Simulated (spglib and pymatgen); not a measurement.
Simulated powder pattern, Co Kα, λ = 1.79026 Å (kinematic, ideal powder, no thermal factors, no anomalous dispersion; the 14 strongest lines at most, above 1 %, up to 2θ = 90°):

| 2θ (°) | I/Imax (%) |
|---|---|
| 21.93 | 41 |
| 26.05 | 22 |
| 27.48 | 31 |
| 33.70 | 51 |
| 35.43 | 23 |
| 38.84 | 36 |
| 40.57 | 54 |
| 41.08 | 100 |
| 45.04 | 26 |
| 48.23 | 24 |
| 62.33 | 22 |
| 65.09 | 21 |
| 68.76 | 21 |
| 71.84 | 20 |

Problem. To which candidate does the pattern belong?
A) CeAl4, I4/mmm (No. 139), a = b = 4.2731 Å, c = 11.2343 Å, α = β = γ = 90.00°
B) Ce3Al, P2₁/m (No. 11), a = 6.6788 Å, b = 5.2051 Å, c = 11.8567 Å, α = γ = 90.00°, β = 91.00°
C) CeO2, Fm-3m (No. 225), a = b = c = 5.4675 Å, α = β = γ = 90.00°
D) CeAl, Cmcm (No. 63), a = 9.4134 Å, b = 7.5379 Å, c = 5.3849 Å, α = β = γ = 90.00°

Solution. D, CeAl, Cmcm (No. 63), a = 9.4134 Å, b = 7.5379 Å, c = 5.3849 Å, α = β = γ = 90.00°

Other candidates: CeO2, DFT-relaxed, Materials Project mp-20194; Ce3Al, DFT-relaxed, Materials Project mp-570987; CeAl4, DFT-relaxed, Materials Project mp-2289.

Structure: Materials Project mp-20439, relaxed with DFT. Worked out with spglib and pymatgen to 0.01 Å.
